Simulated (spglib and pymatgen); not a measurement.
# YErAl$_{4}$: a form to analyse

```
CELL_PARAMETERS angstrom
      0.00000     3.90635     3.90635
      3.90635     0.00000     3.90635
      3.90635     3.90635     0.00000
ATOMIC_POSITIONS crystal
  Y  0.00000 0.00000 0.00000
  Er 0.25000 0.25000 0.25000
  Al 0.62490 0.12530 0.62490
  Al 0.62490 0.62490 0.12530
  Al 0.62490 0.62490 0.62490
  Al 0.12530 0.62490 0.62490
```

Q: Give it as an XYZ file.

A: 
```xyz
6
Lattice="0.0000 3.9064 3.9064 3.9064 0.0000 3.9064 3.9064 3.9064 0.0000" Properties=species:S:1:pos:R:3 pbc="T T T"
Y      0.0000     0.0000     0.0000
Er     1.9532     1.9532     1.9532
Al     2.9305     4.8822     2.9305
Al     2.9305     2.9305     4.8822
Al     4.8822     4.8822     4.8822
Al     4.8822     2.9305     2.9305
```

Structure: Materials Project mp-1215901, relaxed with DFT. Analysis: spglib and pymatgen, 0.01 Å.
